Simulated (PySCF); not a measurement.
Gas-phase reaction: 3 C2HF5 ⇌ CH3CF3 + 2 C2F6

Method: PySCF energies (xtb for GFN2) plus ideal-gas RRHO corrections (1 bar). † marks an energy on the PBE0/def2-TZVP geometry and frequencies; other levels use their own. MP2 freezes the core. 6-31G* has spherical d functions here. All species are closed-shell singlets. MP2 isn't extrapolated to the basis-set limit.

GFN2-xTB gives ΔH°(298 K) = -60 kJ.

**Question.** What do ωB97M-V/def2-TZVP†, MP2/def2-SVP†, HF/6-31G* give?

**Answer.** ωB97M-V/def2-TZVP†: -104 kJ; MP2/def2-SVP†: -127 kJ; HF/6-31G*: -117 kJ. For scale, ΔH°(298 K) is -60 kJ at this level, -104 kJ at ωB97M-V/def2-TZVP†, and runs from -127 to -60 kJ over the 19 levels computed († marks an energy on the PBE0/def2-TZVP geometry).
